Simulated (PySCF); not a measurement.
Gas-phase reaction: SiHF + SiHF₃ = 2 SiHF₂

Energies from PySCF, thermal terms from the rigid-rotor harmonic-oscillator model, ideal gas at 1 bar. † marks an energy on the PBE0/def2-TZVP geometry and frequencies; other levels use their own. MP2 and CCSD(T) freeze the core. Open shells (unrestricted): SiHF₂ (multiplicity 2); the rest are closed-shell singlets. B3LYP is the form with VWN-RPA correlation. SiHF, SiHF₂: computed as isolated molecules; such fragments, hydroxides, amides, oligomers or adducts are transient or little studied in the gas. MP2 isn't extrapolated to the basis-set limit. CCSD(T) isn't extrapolated to the basis-set limit.

```tsv
level	ΔH°(298 K), kJ
B3LYP/def2-TZVP†	160
BLYP/def2-TZVP†	156
CCSD(T)/def2-SVP†	183
MP2/def2-SVP†	?
PBE/def2-SVP	?
PBE/def2-TZVP†	?
PBE0/def2-QZVP†	143
ωB97M-V/def2-TZVP†	?
ωB97X-V/def2-TZVP†	169
```

Q: Some entries are withheld; supply them.

A: 
- MP2/def2-SVP†, ΔH°(298 K), kJ: 165
- PBE/def2-SVP, ΔH°(298 K), kJ: 147
- PBE/def2-TZVP†, ΔH°(298 K), kJ: 142
- ωB97M-V/def2-TZVP†, ΔH°(298 K), kJ: 190
